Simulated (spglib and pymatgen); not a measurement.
Space group Amm2 (No. 38); a = 8.518 Å, b = 4.058 Å, c = 13.077 Å, α = β = γ = 90.00°

```json
[
 {"atom": "Pr", "site": "2a", "symmetry": "mm2", "x": "0.0000", "y": "0.0000", "z": "0.0013"},
 {"atom": "Pr", "site": "2b", "symmetry": "mm2", "x": "0.5000", "y": "0.5000", "z": "0.5170"},
 {"atom": "Pr", "site": "4c", "symmetry": ".m.", "x": "0.2374", "y": "0.0000", "z": "0.6844"},
 {"atom": "Se", "site": "4c", "symmetry": ".m.", "x": "0.3528", "y": "0.0000", "z": "0.3557"},
 {"atom": "Se", "site": "2a", "symmetry": "mm2", "x": "0.0000", "y": "0.0000", "z": "0.3145"},
 {"atom": "O", "site": "4c", "symmetry": ".m.", "x": "0.2441", "y": "0.0000", "z": "0.0888"},
 {"atom": "O", "site": "2a", "symmetry": "mm2", "x": "0.0000", "y": "0.0000", "z": "0.5891"},
 {"atom": "O", "site": "2b", "symmetry": "mm2", "x": "0.5000", "y": "0.5000", "z": "0.1150"}
]
```

Question: Do the factor-group analysis of the Γ-point phonons.

Answer: Point group mm2, 11 atoms in the primitive cell, 33 modes. Γ = 11A1 + 3A2 + 11B1 + 8B2. Acoustic: A1 + B1 + B2. IR active: 10A1 + 10B1 + 7B2. Raman active: 10A1 + 3A2 + 10B1 + 7B2. Silent: none. (Labels as in phonopy's character tables, standard setting.)

The structure is the DFT-relaxed one (GGA, GGA+U or r2SCAN) of Materials Project entry mp-30192. By spglib and pymatgen, symprec 0.01 Å.
